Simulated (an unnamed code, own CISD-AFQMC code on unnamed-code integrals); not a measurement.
H3AlSi, SMILES `[AlH2][SiH]` (triplet; the order of the spin states depends on the level) (charge 0, multiplicity 3). This triplet lies 0.19 eV above the relaxed singlet at the level composite: frozen-core CCSD(T) with HF/cc-pVQZ and the correlation energy extrapolated as X^-3 from cc-pVTZ and cc-pVQZ, plus CCSDT(Q) minus CCSD(T) in cc-pVDZ // PBE0-D3(BJ)/def2-TZVP (unnamed code); other levels give the other order.

Cartesian coordinates (Å):
```xyz
5

Al    -0.8596     0.0080    -0.0159
Si     1.4320    -0.5967    -0.3039
H     -1.9548    -0.9761    -0.5949
H     -1.2185     1.3569     0.7384
H      2.6009     0.2079     0.1763
```
Charge 0, spin multiplicity 3.

Frozen-core correlation energies in cc-pVDZ at a geometry from PBE0-D3(BJ)/def2-TZVP, on an HF energy of -532.52633 Ha (<S^2> = 2.02). Wave-function levels are from the unnamed code, the walk from an own CISD-AFQMC code on the unnamed code integrals (time step 0.005/Ha, trial state from CCSD amplitudes, largest double 0.03).

| level | correlation energy (mHa) |
|---|---|
| MP2 | -131.7 |
| CCSD | -169.9 |
| CCSD(T) | -174.0 |
| CCSDT(Q) | -175.4 |

Q: What correlation energy does phaseless AFQMC give, and where does it lie among these levels?

A: -175.3 ± 0.1 mHa (one standard error). AFQMC minus each level: MP2 -43.6 mHa, CCSD -5.4 mHa, CCSD(T) -1.3 mHa, CCSDT(Q) +0.1 mHa.
